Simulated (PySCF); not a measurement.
Gas-phase reaction: 2 SiHF2 + SiHF3 = 2 SiF3 + SiH3F

Computed with PySCF and rigid-rotor harmonic-oscillator thermochemistry at 1 bar. † marks an energy on the PBE0/def2-TZVP geometry and frequencies; other levels use their own. CCSD(T) freezes the core. Open shells (unrestricted): SiHF2 (multiplicity 2), SiF3 (multiplicity 2); the rest are closed-shell singlets. SiHF2: computed as isolated molecules; such fragments, hydroxides, amides, oligomers or adducts are transient or little studied in the gas. CCSD(T) isn't extrapolated to the basis-set limit; its ΔH°(298 K) is 26.4 kJ in def2-SVP and 24.6 kJ in def2-TZVPP. The harmonic model lacks anharmonicity and excited electronic states, which grow with temperature; levels with a mode under 35 cm⁻¹ are left out.

| level | ΔE electronic, kJ | ΔH°(298 K), kJ | ΔS°(298 K), J/K | ΔG°(600 K), kJ |
|---|---|---|---|---|
| BLYP/def2-TZVP† | 26 | 27 | -18 | 37 |
| CCSD(T)/def2-TZVPP† | 24 | 25 | -18 | 35 |
| PBE/def2-TZVP† | 24 | 24 | -18 | 35 |
| PBE0/def2-TZVP | 24 | 25 | -18 | 36 |
| r2SCAN/def2-TZVP† | 22 | 22 | -18 | 33 |
| LDA/def2-TZVP† | 27 | 28 | -18 | 38 |
| ωB97M-V/def2-TZVP† | 28 | 29 | -18 | 39 |
ΔH° is lowest at r2SCAN/def2-TZVP† and highest at ωB97M-V/def2-TZVP†. No reference value is set beside these.
